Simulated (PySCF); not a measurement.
C₂H₈GeMg, SMILES [Mg]([CH2]C)[GeH3].

Geometry optimised at B3LYP-D3(BJ)/def2-SVP. The structure was generated by enumeration; whether it is a known compound was not checked. The values are those of a single conformer.

Two levels are set side by side: PBE/def2-TZVP (PySCF) and B3LYP/def2-TZVP (PySCF). Same geometry, gas phase. Differences are taken from unrounded values.

| quantity | B3LYP |
|---|---|
| orbital gap (eV) | 5.05 |
| highest occupied level (eV) | -6.11 |
| lowest empty level (eV) | -1.06 |
| dipole moment (D) | 1.49 |
| mean polarisability (bohr³) | 96.7 |

Problem. What does PBE give, and how far is it from B3LYP? (An estimate is asked for; the answer gives what the named calculation found.)

Solution. 
| quantity | PBE | PBE minus B3LYP |
|---|---|---|
| orbital gap (eV) | 3.77 | -1.28 |
| highest occupied level (eV) | -5.24 | 0.87 |
| lowest empty level (eV) | -1.47 | -0.41 |
| dipole moment (D) | 1.46 | -0.03 |
| mean polarisability (bohr³) | 100.5 | 3.8 |

PBE's occupied levels lie high since its potential decays too fast outside the molecule; exact exchange lowers them and widens the gap. Loosely held outer electrons make PBE densities more polarisable. Differences between two approximate levels are no errors against the true value.

Rough cost on one machine, each run with all the roots and properties that it gave: B3LYP against PBE within a factor of 2.
